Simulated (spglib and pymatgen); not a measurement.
This cell was written in a non-standard basis with a shifted origin.

```
Ba2Ge(TeSe)2
1.0
    1.84686     8.54892     3.69321
   11.22421     3.81870     3.79795
   -4.03124     3.12065    -5.20766
Ba Ge Se Te
4 2 4 4
Direct
  0.54238   0.68918   0.28785
  0.38315   0.23752   0.33619
  0.86752   0.26174   0.36041
  0.02675   0.71340   0.31207
  0.11927   0.26412   0.86279
  0.29063   0.68680   0.78547
  0.96730   0.47296   0.32643
  0.44260   0.47796   0.32183
  0.96730   0.47296   0.81683
  0.44260   0.47796   0.83143
  0.40811   0.85456   0.95323
  0.49533   0.07374   0.67241
  0.91457   0.87718   0.97585
  0.00179   0.09636   0.69503
```

Question: Reduce this cell to its standard setting and name the space group.

Answer: Monoclinic, point group 2/m, Pearson symbol mP14; the primitive cell holds 14 atoms. Sites, in one of the equivalent choices of origin:

Space group P2₁/m (No. 11); a = 7.564 Å, b = 7.288 Å, c = 9.494 Å, α = γ = 90.00°, β = 108.46°

```json
[
 {"atom": "Ba", "site": "2e", "symmetry": "m", "x": "0.2379", "y": "0.7500", "z": "0.0597"},
 {"atom": "Ba", "site": "2e", "symmetry": "m", "x": "0.7863", "y": "0.2500", "z": "0.4488"},
 {"atom": "Ge", "site": "2e", "symmetry": "m", "x": "0.2113", "y": "0.2500", "z": "0.2970"},
 {"atom": "Te", "site": "2e", "symmetry": "m", "x": "0.4017", "y": "0.2500", "z": "0.1113"},
 {"atom": "Te", "site": "2e", "symmetry": "m", "x": "0.3791", "y": "0.2500", "z": "0.5823"},
 {"atom": "Se", "site": "4f", "symmetry": "1", "x": "0.0025", "y": "0.5048", "z": "0.2401"}
]
```

Coordinates from mp-570803 of the Materials Project (computed, not measured). By spglib and pymatgen, symprec 0.01 Å.
